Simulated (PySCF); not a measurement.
Gas-phase reaction: 2 CH2Cl2 → CCl4 + CH4

Method: PySCF energies plus ideal-gas RRHO corrections (1 bar). 'Table' is the NASA 1993 thermochemical table (part measured, part estimated). † marks an energy on the PBE0/def2-TZVP geometry and frequencies; other levels use their own. MP2 and CCSD(T) freeze the core. All species are closed-shell singlets. MP2 isn't extrapolated to the basis-set limit; its ΔH°(298 K) is -0.9 kJ in def2-SVP and 13.8 kJ in def2-TZVPP. CCSD(T) isn't extrapolated to the basis-set limit; its ΔH°(298 K) is 8.7 kJ in def2-SVP and 25.1 kJ in def2-TZVPP. The harmonic model lacks anharmonicity and excited electronic states, which grow with temperature; levels with a mode under 35 cm⁻¹ are left out.

```tsv
level	ΔH°(298 K), kJ	minus table	ΔG°(1000 K), kJ
table	20.4	-	59.1
CCSD(T)/def2-SVP†	8.7	-11.7	47.3
MP2/def2-SVP†	-0.9	-21.3	37.7
PBE/def2-SVP	8.4	-12.0	46.4
PBE/def2-TZVP†	20.7	0.3	59.3
PBE0/def2-QZVP†	32.0	11.6	70.6
PBE0/def2-TZVP	29.7	9.3	68.3
ωB97M-V/def2-TZVP†	20.4	0.0	59.0
```
